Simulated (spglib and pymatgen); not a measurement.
Space group Cmc2₁ (No. 36); a = 3.8544 Å, b = 10.1626 Å, c = 10.2611 Å, α = 90.00°, β = 90.00°, γ = 90.00°

```csv
atom,site,symmetry,x,y,z
Sc,4a,m..,0.0000,0.3628,0.4367
Sc,4a,m..,0.0000,0.6941,0.2494
Ti,4a,m..,0.0000,0.3663,0.0593
O,4a,m..,0.0000,0.5540,0.3915
O,4a,m..,0.0000,0.1851,0.5697
O,4a,m..,0.0000,0.2715,0.2413
O,4a,m..,0.0000,0.1996,0.9329
O,4a,m..,0.0000,0.5371,0.1191
```

Which lines does a powder of this crystal give with Fe Kα radiation (λ = 1.93735 Å)?

Simulated powder pattern, Fe Kα, λ = 1.93735 Å (kinematic, ideal powder, no thermal factors, no anomalous dispersion; the 30 strongest lines at most, above 1 %, up to 2θ = 90°):

```tsv
2θ (°)	d (Å)	I/Imax (%)	hkl
21.77	5.131	13	(002)
21.98	5.081	44	(020)
31.13	3.610	8.7	(022)
31.18	3.604	100	(110)
33.10	3.400	6.4	(111)
38.35	2.949	5.8	(112)
39.92	2.837	66	(023)
44.75	2.544	19	(130)
44.82	2.541	4.5	(040)
45.97	2.481	18	(113)
50.05	2.290	14	(024)
50.36	2.277	17	(042)
56.65	2.042	3.9	(133)
56.71	2.040	22	(043)
60.35	1.927	33	(200)
61.20	1.903	9.8	(025)
64.85	1.807	11	(134)
65.04	1.802	3.8	(220)
69.00	1.710	12	(006)
69.63	1.697	19	(152)
70.85	1.671	4.1	(061)
74.66	1.597	8.9	(135)
74.83	1.594	19	(223)
74.99	1.591	18	(153)
77.65	1.545	4.9	(116)
82.13	1.475	5.2	(224)
82.37	1.471	7.3	(242)
86.07	1.419	5.0	(136)
86.91	1.408	3.4	(027)
87.50	1.401	11	(243)
```

The structure is the DFT-relaxed one (GGA, GGA+U or r2SCAN) of Materials Project entry mp-753401. Worked out with spglib and pymatgen to 0.01 Å.
